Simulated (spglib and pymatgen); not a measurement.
# LuAlPd in P-62m

Space group P-62m (No. 189); a = b = 7.2729 Å, c = 3.7004 Å, α = β = 90.00°, γ = 120.00°

```tsv
atom	site	symmetry	x	y	z
Lu	3f	m2m	0.0000	0.5882	0.0000
Al	3g	m2m	0.7508	0.7508	0.5000
Pd	1a	-62m	0.0000	0.0000	0.0000
Pd	2d	-6..	0.3333	0.6667	0.5000
```

In the conventional cell, repeated periodically, the Pd atom at (0.3333, 0.6667, 0.5000) of the first cell is replaced by Sc; no atom relaxes.

Question: What space group results, and how do the sites split?

Answer: Hexagonal, point group -6 (order 6, from 12), Pearson symbol hP9. Geometry alone; nothing is said of energy. Sites in one of the equivalent settings:

Space group P-6 (No. 174); a = b = 7.273 Å, c = 3.700 Å, α = β = 90.00°, γ = 120.00°

```tsv
atom	site	symmetry	x	y	z
Lu	3j	m..	0.0000	0.5882	0.0000
Al	3k	m..	0.7508	0.7508	0.5000
Pd	1a	-6..	0.0000	0.0000	0.0000
Sc	1d	-6..	0.3333	0.6667	0.5000
Pd	1f	-6..	0.6667	0.3333	0.5000
```

The structure is the DFT-relaxed one (GGA, GGA+U or r2SCAN) of Materials Project entry mp-973629. By spglib and pymatgen, symprec 0.01 Å.
